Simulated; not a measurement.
# Sc(1−x)Al(x)N (rocksalt type start): ordered cells across the composition range, part 2 of 2

Aim: how do volume, mixing energy and zone-centre response change with x in Sc(1−x)Al(x)N (rocksalt type start)?

DFT LDA, scalar-relativistic, plane waves, PAW; PAW set soft_1.

So far, highest mode at the zone centre of this cell (no LO-TO term) (cm⁻¹): step 4 (modes of this member: x = 1) 732; step 7 (modes of this member: x = 0.25) 573. The relaxed cell has a = 4.150 Å (conventional setting).

The structure was built from a prototype and need not be the compound's stable phase.

**9. Relaxation of a member: x = 0.75**

The relaxation for x = 0.75 is finished with tight tolerances.

input.yaml reads:

```yaml
crystal:
  lattice:
    - [4.1497191395, 0.0, 0.0]
    - [0.0, 4.1497191395, 0.0]
    - [0.0, 0.0, 4.1497191395]
  atoms:
    - { symbol: "N", position: [0.5, 0.5, 0.5] }
    - { symbol: "N", position: [0.0, 0.0, 0.5] }
    - { symbol: "N", position: [0.0, 0.5, 0.0] }
    - { symbol: "N", position: [0.5, 0.0, 0.0] }
    - { symbol: Al, position: [0.0, 0.0, 0.0] }
    - { symbol: Al, position: [0.5, 0.5, 0.0] }
    - { symbol: Al, position: [0.5, 0.0, 0.5] }
    - { symbol: Sc, position: [0.0, 0.5, 0.5] }
kpoints:
  mp_grid: { grid: [6, 6, 6] }
hamiltonian:
  xc: lda
  pseudopotentials: { kind: paw, paw: { folder: soft_1 }, xc_functional: pbe }
scf:
  occupations: { method: fixed }
output:
  forces: true
  stress: true
  eigenvalues: true
relax:
  adjacent_minimum: "off"
  f_tol: 0.001
  max_steps: 60
  cell: { stress_tol: 0.01 }
```

The run is started by

```bash
> dft run input.yaml --threads 4 --pin off --max-ram 16384MiB --backend cpu --events-out ev --progress --plain --runs-dir out
```

Wall time 3.3 s (4 threads of Arm Neoverse V1, shared host); peak memory 0.39 GiB; 12 s of CPU time.

Little changed from the start: no atom moved by 0.005 Å and no cell edge by 0.1 %.

The forces vanish by symmetry.

**10. Modes of this member: x = 0.75**

The zone-centre modes follow for x = 0.75, with the response to a field. This cell is a multiple of the primitive cell of the parent lattice, whose zone-edge modes fold onto its centre.

input.yaml, the sections that differ from step 9:

```yaml
crystal:
  lattice:
    - [4.1495653532, 0.0, 0.0]
    - [0.0, 4.1495653532, 0.0]
    - [0.0, 0.0, 4.1495653532]
  atoms:
    - { symbol: "N", position: [0.5, 0.5, 0.5] }
    - { symbol: "N", position: [0.0, 0.0, 0.5] }
    - { symbol: "N", position: [0.0, 0.5, 0.0] }
    - { symbol: "N", position: [0.5, 0.0, 0.0] }
    - { symbol: Al, position: [0.0, 0.0, 0.0] }
    - { symbol: Al, position: [0.5, 0.5, 0.0] }
    - { symbol: Al, position: [0.5, 0.0, 0.5] }
    - { symbol: Sc, position: [0.0, 0.5, 0.5] }
output:
  eigenvalues: true
phonons:
  method: dfpt
  dielectric: true
  rigid_motions: translations
# kpoints, hamiltonian, scf: as in step 9
# relax: removed
```

Wall time 47 s (4 threads); peak memory 0.95 GiB.

Without the LO-TO term. Patterns of degenerate modes are one choice out of their space. The modes at Γ (shares of kinetic energy by element, %):

```
mode  frequency (cm⁻¹)  symmetry  N %  Al %  Sc %
   1               0.0  acoustic   31    44    25
   2               0.0  acoustic   31    44    25
   3               0.0  acoustic   31    44    25
   4             258.2       T1u   14    41    45
   5             258.2       T1u   14    41    45
   6             258.2       T1u   14    41    45
   7             297.2       T2u    0   100     0
   8             297.2       T2u    0   100     0
   9             297.2       T2u    0   100     0
  10             331.1       T1u   59    41     0
  11             331.1       T1u   59    41     0
  12             331.1       T1u   59    41     0
  13             382.3       T2u  100     0     0
  14             382.3       T2u  100     0     0
  15             382.3       T2u  100     0     0
  16             399.6       T1u    9    70    21
  17             399.6       T1u    9    70    21
  18             399.6       T1u    9    70    21
  19             541.9       T1u   94     3     3
  20             541.9       T1u   94     3     3
  21             541.9       T1u   94     3     3
  22             720.3       T1u   93     1     6
  23             720.3       T1u   93     1     6
  24             720.3       T1u   93     1     6
```

Displacements in mode 4 (258.2 cm⁻¹), the largest set to 1:
```
N1   0.28  0.09  0.10
N2  -0.46 -0.06  0.10
N3  -0.46  0.09 -0.06
N4  -0.42  0.08  0.09
Al5 -1.00 -0.02 -0.02
Al6  0.09  0.20 -0.02
Al7  0.09 -0.02  0.22
Sc8  0.82 -0.16 -0.18
```

Displacements in mode 22 (720.3 cm⁻¹), the largest set to 1:
```
N1   1.00  0.00  0.00
N2  -0.28  0.00  0.00
N3  -0.28  0.00  0.00
N4   0.18  0.00  0.00
Al5  0.03  0.00  0.00
Al6 -0.04  0.00  0.00
Al7 -0.04  0.00  0.00
Sc8 -0.15  0.00  0.00
```

Levels of the cell without the LO-TO term. Lines of the infrared spectrum (strongest = 100):

```
position (cm⁻¹)  label  relative intensity
            258    T1u                 7.0
            297    T2u                 0.0
            331    T1u                 100
            382    T2u                 0.0
            400    T1u                 1.9
            542    T1u                 1.5
            720    T1u                  20
```

Without the field, and with the three translations set apart, the lowest mode of the cell is real, 258 cm⁻¹, and the highest lies at 720.3 cm⁻¹.

**11. All members side by side**

The members are set side by side, also those not shown above.

One ordering for each x; imaginary frequencies occur in the series. Cells along the composition range:

```
   x  space group  volume (Å³/atom)  first cell vector (Å)  third cell vector (Å)  gap on mesh (eV)
0.25        Pm-3m              10.3                  4.351                  4.351            0.2039
 0.5       P4/mmm             9.666                  4.254                  4.273            0.5059
0.75        Pm-3m             8.931                   4.15                   4.15             1.878
   1        Fm-3m             8.062                   4.01                   4.01             4.711
```

Levels at the zone centre of the cell, translations apart; modes folded in from the zone edge are among them, so a column need not follow one mode; no LO-TO term but where the field is named; the axis is the Cartesian z axis of the cell; imaginary frequencies occur in the series. Zone-centre values along the composition range:

```csv
x,lowest level (cm⁻¹),highest level (cm⁻¹),IR-weighted mean mode (cm⁻¹),ε∞ along the axis,"ε∞ across the axis, mean",ε0 along the axis,"ε0 across the axis, mean","largest Born charge in size, a third of the trace (e)","top mode with the field, highest of q along x, y and z (cm⁻¹)"
0.25,-17.58,572.6,-,13.39,13.39,-,-,4.881,653.5
0.5,176.2,648.1,329.7,7.667,10.37,72.35,59.11,4.482,807.5
0.75,258.2,720.3,389.6,6.545,6.545,33.19,33.19,4.289,861.5
1,334.3,731.5,478.1,5.038,5.038,17.67,17.67,2.954,895.4
```

**12. What came out**

```
members                                 : 4
highest level (no LO-TO term), x = 0.25 : 572.6 cm⁻¹
highest level (no LO-TO term), x = 1    : 731.5 cm⁻¹
```

What this shows: The volume goes from 10.30 Å³/atom at x = 0.25 to 8.06 at x = 1. An end member is missing, so no mixing energy is given. The gap on the mesh runs between 0.20 and 4.71 eV, at a semilocal level and read in the zone of the supercell. A cell of 8 atoms repeats one ordering, while a real alloy is disordered, so its lines broaden and gaps and mixing energies differ. A mode is imaginary at x = 0.25, where the cell is not a minimum. With the field response the log warns that the k mesh is coarse for the force constants too, so the frequencies are to be taken as unconverged. These are harmonic frequencies at zero temperature: anharmonic shifts, linewidths and thermal expansion are left out. The PAW files were made for PBE; the program adapts parts of them to the functional of the run, but their partial waves stay those of PBE, an approximation that was not tested in this session.

[Logs are printed without paths, hosts, clocks, repeated set-up lines and the standing remarks that a program may print on its own settings, such as how far it seeks lower states.]

[Hosts, paths, dates, database ids (printed as entryN), source tags and the programs' standing remarks are cut or masked in the printed files.]
